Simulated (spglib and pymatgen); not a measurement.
# SbO2F in C2/c

```cif
data_F4O8Sb4
_chemical_formula_sum 'Sb4 O8 F4'
_space_group_name_H-M_alt 'C2/c'
_space_group_IT_number 15
_space_group_name_Hall '-C 2yc'
_cell_length_a 9.09276
_cell_length_b 4.89689
_cell_length_c 5.25647
_cell_angle_alpha 90.000
_cell_angle_beta 120.967
_cell_angle_gamma 90.000
loop_
_atom_site_label
_atom_site_type_symbol
_atom_site_symmetry_multiplicity
_atom_site_Wyckoff_symbol
_atom_site_fract_x
_atom_site_fract_y
_atom_site_fract_z
_atom_site_occupancy
Sb1 Sb 4 d 0.25000 0.25000 0.50000 1
O1 O 8 f 0.31342 0.42819 0.24469 1
F1 F 4 e 0.00000 0.38398 0.25000 1
```

**Question.** Describe the stacking of atomic layers parallel to (010) and the surface mesh of an ideal cut.

**Answer.** Surface mesh 5.256 Å × 7.818 Å, angle 94.2°, area 40.98 Å². The stacking repeats (up to a lateral shift) every 2.448 Å. Layers (atoms within 0.1 Å grouped), per mesh:

```csv
layer,height (Å),atoms,gap to next (Å)
1,0.00,O2,0.22
2,0.22,F,0.66
3,0.87,Sb2,0.66
4,1.53,F,0.22
5,1.75,O2,0.70
```

The structure is the DFT-relaxed one (GGA, GGA+U or r2SCAN) of Materials Project entry mp-752753. By spglib and pymatgen, symprec 0.01 Å.
